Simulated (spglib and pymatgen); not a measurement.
Space group R-3m, hexagonal axes (No. 166); a = b = 5.294 Å, c = 12.732 Å, α = β = 90.00°, γ = 120.00°

```
atom  site  symmetry       x       y       z
----  ----  --------  ------  ------  ------
Hf      6c        3m  0.0000  0.0000  0.3768
Al      9d      .2/m  0.5000  0.5000  0.5000
Au      3a       -3m  0.0000  0.0000  0.0000
```

**Question.** Generate every atomic position in the conventional cell.

**Answer.** 18 atoms, in fractional coordinates:

```json
[
 {"atom": "Hf", "x": "0.0000", "y": "0.0000", "z": "0.3768"},
 {"atom": "Hf", "x": "0.0000", "y": "0.0000", "z": "0.6232"},
 {"atom": "Hf", "x": "0.3333", "y": "0.6667", "z": "0.0435"},
 {"atom": "Hf", "x": "0.3333", "y": "0.6667", "z": "0.2899"},
 {"atom": "Hf", "x": "0.6667", "y": "0.3333", "z": "0.7101"},
 {"atom": "Hf", "x": "0.6667", "y": "0.3333", "z": "0.9565"},
 {"atom": "Al", "x": "0.0000", "y": "0.5000", "z": "0.5000"},
 {"atom": "Al", "x": "0.1667", "y": "0.3333", "z": "0.8333"},
 {"atom": "Al", "x": "0.1667", "y": "0.8333", "z": "0.8333"},
 {"atom": "Al", "x": "0.3333", "y": "0.1667", "z": "0.1667"},
 {"atom": "Al", "x": "0.5000", "y": "0.0000", "z": "0.5000"},
 {"atom": "Al", "x": "0.5000", "y": "0.5000", "z": "0.5000"},
 {"atom": "Al", "x": "0.6667", "y": "0.8333", "z": "0.8333"},
 {"atom": "Al", "x": "0.8333", "y": "0.1667", "z": "0.1667"},
 {"atom": "Al", "x": "0.8333", "y": "0.6667", "z": "0.1667"},
 {"atom": "Au", "x": "0.0000", "y": "0.0000", "z": "0.0000"},
 {"atom": "Au", "x": "0.3333", "y": "0.6667", "z": "0.6667"},
 {"atom": "Au", "x": "0.6667", "y": "0.3333", "z": "0.3333"}
]
```

Coordinates from mp-1224327 of the Materials Project (computed, not measured). (spglib and pymatgen; tolerance 0.01 Å.)
